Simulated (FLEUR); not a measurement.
A self-consistent single point of ZnF2 (P4_2/mnm, 6 atoms in the cell) with FLEUR.

Method: PBE, all-electron FLAPW (FLEUR), scalar-relativistic valence.

The change in words: lattice scaled by 0.98. Reference geometry:
```xyz
6
Lattice="4.7693 0.0000 0.0000 0.0000 4.7693 0.0000 0.0000 0.0000 3.1771" Properties=species:S:1:pos:R:3 pbc="T T T"
Zn     2.3846     2.3846     1.5885
Zn     0.0000     0.0000     0.0000
F      3.3235     3.3235     0.0000
F      1.4458     1.4458     0.0000
F      3.8304     0.9389     1.5885
F      0.9389     3.8304     1.5885
```

Reference input (self-consistent single point, DFT, PBE, all-electron FLAPW (FLEUR), scalar-relativistic valence): Kmax = 4.7 1/bohr; GmaxXC = 18.8 1/bohr; xcFunctional = pbe; jspins = 1; l_soc = F; mode = hist; fermiSmearingEnergy = 0.00073499 Htr; mesh (inpgen div1-3) = 5 5 7; inpgen gamma flag = false; Gmax = 18.8 1/bohr; numbands = 0; maxIterBroyd = 40. This run's input differs from it in these lines:

```diff
@@ -5,4 +5,4 @@
 0.0000000000 1.0000000000 0.0000000000
-0.0000000000 0.0000000000 0.6661557549
-9.0125782096
+0.0000000000 0.0000000000 0.6661558119
+8.8323266832
 1.0 1.0 1.0
@@ -47,5 +47,5 @@
          <bravaisMatrix>
-            <row-1>    9.0125782095999991     0.0000000000000000     0.0000000000000000</row-1>
-            <row-2>    0.0000000000000000     9.0125782095999991     0.0000000000000000</row-2>
-            <row-3>    0.0000000000000000     0.0000000000000000     6.0037808408113778</row-3>
+            <row-1>    8.8323266831999998     0.0000000000000000     0.0000000000000000</row-1>
+            <row-2>    0.0000000000000000     8.8323266831999998     0.0000000000000000</row-2>
+            <row-3>    0.0000000000000000     0.0000000000000000     5.8837057526131291</row-3>
          </bravaisMatrix>
```

Log, with long lists cut:

```
 Iteration:     1   Distance:      16.58395897 me/bohr^3
 Iteration:     2   Distance:      14.69573331 me/bohr^3
 Iteration:     3   Distance:       8.04043430 me/bohr^3
 Iteration:     4   Distance:       4.25317368 me/bohr^3
 Iteration:     5   Distance:       3.41454800 me/bohr^3
   [... 6 lines left out ...]
 Iteration:    12   Distance:       0.00088196 me/bohr^3
 Iteration:    13   Distance:       0.00014907 me/bohr^3
 Iteration:    14   Distance:       0.00015825 me/bohr^3
 Iteration:    15   Distance:       0.00000909 me/bohr^3
 Reset of history
 Run finished successfully
 Stop message:
   Structural relaxation: new displacements generated

[file out, last iteration]
             iter=     16
[...]
          total density-effective poten   -6.3122370530E+03
          total charge density-energy d   -1.8509980280E+02
 Updated energy parameters for spin:           1
[...]
 fermi energy and band-weighting factors:

[...]
FERMIE:
          first approx. to ef    (T=0)  :   0.078226 htr   (energy of the highest occ. eigenvalue)
          number of occ. states  (T=0)  :        624
          first approx. to seigv (T=0)  :  -7.052956 htr
          sum of weights of occ. states :  26.000000
          sum of semicore charge        :   0.000000 e
FERHIS:  Fermi-Energy by histogram:
          bandgap                     :   0.134885 htr
   [... lines left out ...]
          charge neutrality (T=0)     :   0.000000    (zero if the highest occ. eigenvalue is "entirely" occupied)
 Direct bandgap for spin            1 :   0.13488519682831851       Htr
 ---->    free energy=                     -3991.8955727332 htr
   [... lines left out ...]
      extrapolation for T->0
 ---->    total electron energy=           -3991.8955727332 htr
 ***** TOTAL FORCES ON ATOMS *****
 TOTAL FORCE FOR ATOM TYPE=  1  X=  4.416   Y=  4.416   Z=  2.942
                       FX_TOT= 0.000000 FY_TOT= 0.000000 FZ_TOT= 0.000000
 TOTAL FORCE FOR ATOM TYPE=  2  X= -2.677   Y= -2.677   Z=  0.000
                       FX_TOT=-0.000022 FY_TOT=-0.000022 FZ_TOT= 0.000000
```

The run converged in 15 iterations. FLEUR gives forces in its relaxation mode, with a further iteration, so its stop message speaks of a relaxation. Against the reference run the free energy rises by 19.8 meV/atom, the largest force goes from 0.105 to 0.002 eV/Å and the gap on the mesh goes from 3.552 to 3.670 eV.

The starting cell comes from a database of computed structures (which also holds hypothetical and non-ambient phases and stackings), without a prior relaxation at this level. Its lattice was rescaled by a random factor within 2.5 % of one. For this run, on top of that: lattice scaled by 0.98. Values depend on the basis (sphere radii, cutoffs, local orbitals), which need not be converged.

Cost on one core of a shared machine: roughly 90 s.
